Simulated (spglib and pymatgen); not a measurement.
Given:

```xyz
10
Lattice="4.4344 0.0000 0.0000 0.0000 5.3232 0.0000 -1.6667 0.0000 5.9950" Properties=species:S:1:pos:R:3 pbc="T T T"
La     0.3223     3.9924     4.2125
La     2.4454     1.3308     1.7825
As     0.1035     3.9924     0.8715
As     2.6642     1.3308     5.1234
O      2.7758     3.9924     0.7170
O     -0.0081     1.3308     5.2780
O      0.2848     2.6762     2.0496
O      2.4829     2.6471     3.9454
O      2.4829     0.0145     3.9454
O      0.2848     5.3087     2.0496
```

### Question
What is the symmetry of this crystal? Give space group, standard cell and sites.

### Answer
Monoclinic, point group 2/m, Pearson symbol mP10; the primitive cell holds 10 atoms. Sites, in one of the equivalent choices of origin:

Space group P2₁/m (No. 11); a = 4.4344 Å, b = 5.3232 Å, c = 6.2223 Å, α = γ = 90.00°, β = 105.54°

```csv
atom,site,symmetry,x,y,z
La,2e,m,0.6632,0.2500,0.2973
As,2e,m,0.0780,0.7500,0.1454
O,2e,m,0.3291,0.2500,0.8804
O,4f,1,0.1927,0.5027,0.3419
```

The structure is the DFT-relaxed one (GGA, GGA+U or r2SCAN) of Materials Project entry mp-1079050. Analysis: spglib and pymatgen, 0.01 Å.
